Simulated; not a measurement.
# Habitual settings against a tight run: YGa (P1, 4 atoms in the cell)

Self-consistent single point.

```xyz
4
Lattice="2.1664 -5.4249 0.0000 2.1664 5.4249 0.0000 0.0000 0.0000 4.0645" Properties=species:S:1:pos:R:3 pbc="T T T"
Y      2.1737    -3.8756     3.0564
Y      2.1764     3.8902     0.9851
Ga     2.2025    -0.8375     3.0295
Ga     2.1129     0.8229     1.0581
```

Method of the run: LDA (PW92), PAW files made with PBE (plane waves).

Base settings: basis.ecutwfc = 420 eV; kpoints.mp_grid.grid = 7 7 7; hamiltonian.xc = lda; hamiltonian.pseudopotentials = {kind: paw} (the program's default PAW files); scf.occupations.method = cold; scf.occupations.width = 0.1 eV.

Tight run (finer mesh or higher cutoff; not a proven limit): basis.ecutwfc: 420 eV → 590 eV; kpoints.mp_grid.grid: 7 7 7 → 10 10 10; scf.convergence.dr2_threshold: default (1e-07 eV) → 1e-09 eV. It gave Fermi level (on the code's own zero) 9.75 eV; pressure -4.56 GPa; largest force (vector length) 0.327 eV/Å.

Quick runs, as changes from the base:
- A: the base itself
- B: basis.ecutwfc: 420 eV → 250 eV; kpoints.mp_grid.grid: 7 7 7 → 1 1 1; width narrowed by the program to 0.0488 eV
- C: basis.ecutwfc: 420 eV → 295 eV; kpoints.mp_grid.grid: 7 7 7 → 8 8 8; scf.occupations.width: 0.1 eV → 0.5 eV; scf.convergence.dr2_threshold: default (1e-07 eV) → 0.001 eV
- D: basis.ecutwfc: 420 eV → 335 eV; kpoints.mp_grid.grid: 7 7 7 → 2 2 2; scf.occupations.width: 0.1 eV → 0.2 eV
- E: basis.ecutwfc: 420 eV → 250 eV; kpoints.mp_grid.grid: 7 7 7 → 3 3 3
- F: kpoints.mp_grid.grid: 7 7 7 → 4 4 4; scf.occupations.width: 0.1 eV → 0.5 eV

Energies are extrapolated to zero smearing width, which holds to low order in the width alone.

The count of work is k-points × plane waves × bands × iterations; it is no time. 

Pressures in the table are the program's without its Pulay estimate, at a fixed set of plane waves; the tight run's value above holds the estimate.

The starting cell comes from a database of computed structures (which also holds hypothetical and non-ambient phases and stackings), without a prior relaxation at this level. Its atoms were displaced at random from the sites of space group no. 63. In the base run, with a pressure of about -5 GPa the cell is away from its equilibrium volume at this level.

| run | energy less tight (meV/atom) | pressure less tight (GPa) | largest miss in a force vector (eV/Å) | count of work / tight |
|---|---|---|---|---|
| A | 2.1 | -0.04 | 0.012 | 0.18 |
| B | 1488.3 | -23.75 | 4.073 | 0.00083 |
| C | 61.5 | -4.21 | 0.037 | 0.090 |
| D | 78.4 | -1.57 | 0.212 | 0.0068 |
| E | 555.8 | -25.05 | 0.153 | 0.0070 |
| F | 16.2 | -0.08 | 0.059 | 0.039 |

Among the runs at the tight run's level, the energy misses run from 2.1 to 1488.3 meV/atom.

Keys are those of the program.
